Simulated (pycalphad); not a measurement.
Effect of Al content in Li-Al

Computed with pycalphad from the COST 507 light-alloy database (1999), at 1 atm. The data set is of 1999 and partly superseded. Phase fractions are per mole of atoms.

```
alloy             liquidus (°C)  first solid  solidus (°C)          phases at 427 °C
----------------  -------------  -----------  ------------  ------------------------
Li-6.2Al (at.%)               …            …           175               liquid 1.00
Li-12.4Al (at.%)            391       AL2LI3           175               liquid 1.00
Li-18.6Al (at.%)            476       AL2LI3           175  liquid 0.85, AL2LI3 0.15
Li-24.8Al (at.%)            550         ALLI           175  liquid 0.61, AL2LI3 0.39
Li-37.2Al (at.%)            666         ALLI           335  AL2LI3 0.89, liquid 0.11
Li-74.4Al (at.%)            596          fcc           596       fcc 0.55, ALLI 0.45
```

Problem. Fill in the missing entries.

Solution. 
- Li-6.2Al (at.%), liquidus (°C): 298
- Li-6.2Al (at.%), first solid: AL4LI9

Database names, with the compositions (at.%) that they take in these runs: AL4LI9: Li 69 Al 31; AL2LI3: Li 60 Al 40; ALLI: Li 46-55 Al 45-54.
